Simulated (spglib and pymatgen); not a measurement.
```yaml
crystal:
  lattice:
    - [-4.26144, 4.26144, 4.26144]
    - [4.26144, -4.26144, 4.26144]
    - [4.26144, 4.26144, -4.26144]
  atoms:
    - { symbol: Ho, position: [0.50000, 0.50000, 0.50000] }
    - { symbol: Ho, position: [0.50000, 0.00000, 0.00000] }
    - { symbol: Ho, position: [0.00000, 0.00000, 0.50000] }
    - { symbol: Ho, position: [0.00000, 0.50000, 0.00000] }
    - { symbol: Ga, position: [0.00000, 0.29828, 0.29828] }
    - { symbol: Ga, position: [0.00000, 0.70172, 0.70172] }
    - { symbol: Ga, position: [0.29828, 0.00000, 0.29828] }
    - { symbol: Ga, position: [0.70172, 0.00000, 0.70172] }
    - { symbol: Ga, position: [0.29828, 0.29828, 0.00000] }
    - { symbol: Ga, position: [0.70172, 0.70172, 0.00000] }
    - { symbol: Ga, position: [0.50000, 0.75000, 0.25000] }
    - { symbol: Ga, position: [0.50000, 0.25000, 0.75000] }
    - { symbol: Ga, position: [0.75000, 0.50000, 0.25000] }
    - { symbol: Ga, position: [0.25000, 0.50000, 0.75000] }
    - { symbol: Ga, position: [0.25000, 0.75000, 0.50000] }
    - { symbol: Ga, position: [0.75000, 0.25000, 0.50000] }
    - { symbol: Pt, position: [0.00000, 0.00000, 0.00000] }
```

Task: Give the reciprocal lattice vectors (with 2π) and the volume of the Brillouin zone.

Result: rows in 1/Å:
```
0.0000  0.7372  0.7372
0.7372  0.0000  0.7372
0.7372  0.7372  0.0000
```

Zone volume 0.8013 Å⁻³.

Task: Reduce the Γ-centred 8×8×8 Monkhorst–Pack mesh by symmetry and time reversal: how many points are left?

Result: 29 of 512.

Task: Give a standard band path and its points in this reciprocal basis.

Result: Several could match; the one computed here: the path of Hinuma et al. (seekpath, lattice type cI1): Γ–H, H–N, N–Γ, Γ–P, P–H, P–N.

```csv
point,k1,k2,k3
Γ,0.0000,0.0000,0.0000
H,0.5000,-0.5000,0.5000
N,0.0000,0.0000,0.5000
P,0.2500,0.2500,0.2500
```

Coordinates from mp-1212255 of the Materials Project (computed, not measured). By spglib and pymatgen, symprec 0.01 Å.
